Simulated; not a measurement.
Input and output of a self-consistent single point for Zn (P-3m1, 2 atoms in the cell) (unnamed code).

Method of the run: PBE (plane waves, PAW; the unnamed code).

```
Zn
1.0
    1.33665    -2.31515     0.00000
    1.33665     2.31515     0.00000
    0.00000     0.00000     4.97475
Zn
2
Cartesian
  1.33665   0.77172   1.29369
  1.33665  -0.77172   3.73106
```

Reference input (self-consistent single point, DFT, PBE, plane waves, default PAW files): basis.ecutwfc = 420 eV; kpoints.mp_grid.grid = 14 14 7; hamiltonian.xc = pbe; hamiltonian.pseudopotentials = {kind: paw} (the program's default PAW files); scf.occupations.method = gaussian; scf.occupations.width = 0.1 eV. This run's input differs from it in these lines:

Input for the unnamed code:
```diff
@@ -13,3 +13,3 @@
   mp_grid:
-    grid: [14, 14, 7]
+    grid: [19, 19, 9]
 hamiltonian:
@@ -21,3 +21,3 @@
     method: gaussian
-    width: 0.1
+    width: 0.3
 output:
```

Output (repeated stretches shortened):

```
SCF iter   1: F=—  HF=-6638.065156 eV  |F-HF|=—  |Δ(HF+E_count)|=         —  Δρ=1.08e-3  dr2=2.02e-4  ethr=1.77e-3  ⟨swp⟩=4.6  Hψ=24092  notcnv=0
all-band conjugate gradients solve this SCF's bands
preconditioner: auto → none
SCF iter   2: F=—  HF=-6638.065306 eV  |F-HF|=—  |Δ(HF+E_count)|=   1.50e-4  Δρ=7.04e-4  dr2=9.24e-5  ethr=8.43e-7  ⟨swp⟩=2.3  Hψ=11917  notcnv=0
SCF iter   3: F=—  HF=-6638.065299 eV  |F-HF|=—  |Δ(HF+E_count)|=   7.33e-6  Δρ=3.09e-4  dr2=1.53e-5  ethr=3.85e-7  ⟨swp⟩=2.0  Hψ=8600  notcnv=0
SCF iter   4: F=—  HF=-6638.065316 eV  |F-HF|=—  |Δ(HF+E_count)|=   1.73e-5  Δρ=1.28e-4  dr2=2.77e-6  ethr=6.37e-8  ⟨swp⟩=2.0  Hψ=6831  notcnv=0
SCF iter   5: F=—  HF=-6638.065317 eV  |F-HF|=—  |Δ(HF+E_count)|=   1.00e-6  Δρ=4.04e-5  dr2=3.92e-7  ethr=1.15e-8  ⟨swp⟩=2.2  Hψ=8905  notcnv=0
SCF iter   6: F=-6638.065317 eV  HF=-6638.065317 eV  |F-HF|=4.34e-8  |Δ(HF+E_count)|=   7.42e-8  Δρ=1.54e-5  dr2=4.84e-8  ethr=4.17e-10  ⟨swp⟩=5.9  Hψ=25281  notcnv=0
SCF 1 converged in 6 iterations: F = -6638.065317 eV  dr2 = 4.84e-8
Free energy (F): -6638.065317 eV
Internal energy: -6638.044425 eV  (E = F + TS)
E sigma→0 (E₀):  -6638.054871 eV
Entropy (-TS):   -0.020892 eV (-10.446 meV/atom)
Fermi energy:    10.870517 eV
--- Forces (eV/Å), atoms counted from 1 ---
  atom   1  Zn    -0.00000000     0.00000000    -0.10557329
  atom   2  Zn    -0.00000000    -0.00000000     0.10557329
--- Stress (GPa, compression-positive) ---
       -1.226311      -0.000000      -0.000000
        0.000000      -1.226311      -0.000000
       -0.000000       0.000000      -0.631965
  P = ⅓ Tr σ = -1.0282 GPa (-10.282 kbar)
  The stress holds the Pulay correction. Without it, at fixed plane waves, as pw.x and ABINIT print it: P = -1.1327 GPa
```

The run converged in 6 iterations. Against the reference run the free energy falls by 8.8 meV/atom, the pressure stays near -1.03 GPa while the zz stress (positive for compression) goes from -1.64 to -0.63 GPa and the largest force moves little (0.105 to 0.106 eV/Å).

The starting cell has typed, rounded lattice constants, without a prior relaxation at this level. Its lattice was rescaled by up to half a per cent. One atom was moved a little off its site on purpose. The unnamed code's pressure includes its estimate of the finite-basis (Pulay) stress.
